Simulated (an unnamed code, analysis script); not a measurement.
Records of electronic-structure calculations.

```
! title: Fe2As: spin spirals and exchange
! method: PBE, PAW set soft_2; spin spirals by the generalised Bloch theorem, no spin–orbit coupling (and 3 further levels or steps)
! program: the unnamed code and analysis script 1
! settings of one run: cutoff 420 eV, 8×8×4 k-mesh, Fermi-Dirac occupations, smearing width 0.05 eV, cone angle 90 °, directions locked on, wavevectors 7, starting moments 1.05 1.05 2.33 2.33 0 0 μB
! notes: The database entry behind the starting cell is an old determination (1935). In doubt: warnings of the run leave room for a lower electronic state (unnamed code), so energies may not be the lowest and differences between runs may mislead. The program’s warnings: symmetry auto disabled. No spin model is given, since this treatment keeps to cells with one magnetic atom. States with other phases between the sublattices can lie lower than any point of this path.
! lowest point of the path: q = 0
! highest point: 52.4 meV a magnetic atom
CELL_PARAMETERS angstrom
3.62700 0.00000 0.00000
0.00000 3.62700 0.00000
0.00000 0.00000 5.97300
ATOMIC_POSITIONS crystal
Fe 0.00000 0.00000 0.00000
Fe 0.50000 0.50000 0.00000
Fe 0.00000 0.50000 0.33000
Fe 0.50000 0.00000 0.67000
As 0.00000 0.50000 0.73500
As 0.50000 0.00000 0.26500
```

Measured cost of this study's runs, whether or not they are used above (unnamed code, Fe2As, 6 atoms, cutoff 420 eV), on shared hosts:

| run | level | k-mesh | hardware | runs | wall time |
| --- | --- | --- | --- | --- | --- |
| SCF | PBE, spin spiral | 8×8×4 | 4 threads of Arm Neoverse V1 | 1 | 4.8 min |
| SCF | PBE, spin-polarised | 8×8×6 | 1 thread of Arm Neoverse V1 | 3 | 92 s to 11 min each |
| SCF, from a saved state | PBE, spin-polarised | 11×11×7 | 4 threads of Arm Neoverse V1 | 1 | 19 s |
| SCF, from a saved state | PBE, spin spiral | 8×8×4 | 1 thread of Arm Neoverse V1 | 7 | 12 to 28 min each |

Each time is that of one step. Some steps read the files of earlier runs, which need not all be listed here.

[Logs and program files are shortened in this print: banners, set-up blocks, solver, clock and traceback lines can be left out without a mark of their own.]

[Logs are printed without paths, hosts, clocks, repeated set-up lines and the standing remarks that a program may print on its own settings, such as how far it seeks lower states.]

[Hosts, paths, dates, database ids (printed as entryN), source tags and the programs' standing remarks are cut or masked in the printed files.]
